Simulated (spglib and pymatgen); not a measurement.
# Sm(SiPt)$_{2}$: one structure

This cell was written in a non-standard basis with a shifted origin.

```cif
data_Pt4Si4Sm2
_chemical_formula_sum 'Pt4 Si4 Sm2'
_space_group_name_H-M_alt 'P 1'
_space_group_IT_number 1
_cell_length_a 5.95408
_cell_length_b 11.52411
_cell_length_c 4.21017
_cell_angle_alpha 111.428
_cell_angle_beta 45.000
_cell_angle_gamma 121.109
loop_
_space_group_symop_operation_xyz
  'x, y, z'
loop_
_atom_site_label
_atom_site_type_symbol
_atom_site_fract_x
_atom_site_fract_y
_atom_site_fract_z
_atom_site_occupancy
Pt1 Pt 0.92185 0.64546 0.39515 1
Pt2 Pt 0.04424 0.26785 0.89515 1
Pt3 Pt 0.66663 0.89024 0.39515 1
Pt4 Pt 0.54424 0.26785 0.89515 1
Si1 Si 0.54424 0.76785 0.89515 1
Si2 Si 0.04424 0.76785 0.89515 1
Si3 Si 0.67735 0.40096 0.39515 1
Si4 Si 0.91113 0.13474 0.39515 1
Sm1 Sm 0.29975 0.52336 0.39515 1
Sm2 Sm 0.28873 0.01234 0.39515 1
```

Question: Find the space group, the conventional cell and the occupied Wyckoff positions.

Answer: Tetragonal, point group 4/mmm, Pearson symbol tP10; the primitive cell holds 10 atoms. Sites, in one of the equivalent choices of origin:

Space group P4/nmm, origin choice 1 (No. 129); a = b = 4.210 Å, c = 9.867 Å, α = β = γ = 90.00°

| atom | site | symmetry | x | y | z |
|---|---|---|---|---|---|
| Sm | 2c | 4mm | 0.5000 | 0.0000 | 0.2555 |
| Si | 2c | 4mm | 0.0000 | 0.5000 | 0.1331 |
| Si | 2b | -4m2 | 0.5000 | 0.5000 | 0.5000 |
| Pt | 2c | 4mm | 0.0000 | 0.5000 | 0.3776 |
| Pt | 2a | -4m2 | 0.0000 | 0.0000 | 0.0000 |

Structure: Materials Project mp-10298, relaxed with DFT. Analysis: spglib and pymatgen, 0.01 Å.
